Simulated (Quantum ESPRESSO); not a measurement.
Cs$_{3}$ScF$_{6}$, space group Fm-3m (No. 225):

```xyz
10
Lattice="0.0000 4.8129 4.8129 4.8129 0.0000 4.8129 4.8129 4.8129 0.0000" Properties=species:S:1:pos:R:3 pbc="T T T"
Cs     7.2194     7.2194     7.2194
Cs     2.4065     2.4065     2.4065
Cs     4.8129     4.8129     4.8129
Sc     0.0000     0.0000     0.0000
F      2.0224     4.8129     4.8129
F      7.6035     4.8129     4.8129
F      4.8129     2.0224     4.8129
F      4.8129     7.6035     4.8129
F      4.8129     4.8129     2.0224
F      4.8129     4.8129     7.6035
```
The geometry is a computed Materials Project entry, not a measured one. It is Cs3ScF6 in Fm-3m; whether this form has been observed was not checked. Stability against distortions was not tested. The run has no spin polarisation.

```
site  Wyckoff letter  site symmetry
----  --------------  -------------
Cs1                c           -43m
Cs2                b           m-3m
Sc                 a           m-3m
F                  e            4mm
```

Cores are frozen. Against all-electron runs on small test molecules, this scheme's |Vzz| missed by −6 to +4 % (−29 % in KF) on F.

Where does symmetry force the field gradient to vanish or to be axial, and what does a PBE PAW density (pw.x of a modified build of Quantum ESPRESSO, JTH datasets) with the all-electron reconstruction of Petrilli and co-workers give?


```tsv
site	by symmetry	Vzz (a.u.)	η_Q
Cs1	vanishes (cubic site)	0	–
Cs2	vanishes (cubic site)	0	–
Sc	vanishes (cubic site)	0	–
F	axial, η = 0 (an axis of order 3 or more)	0.125	0.00
```
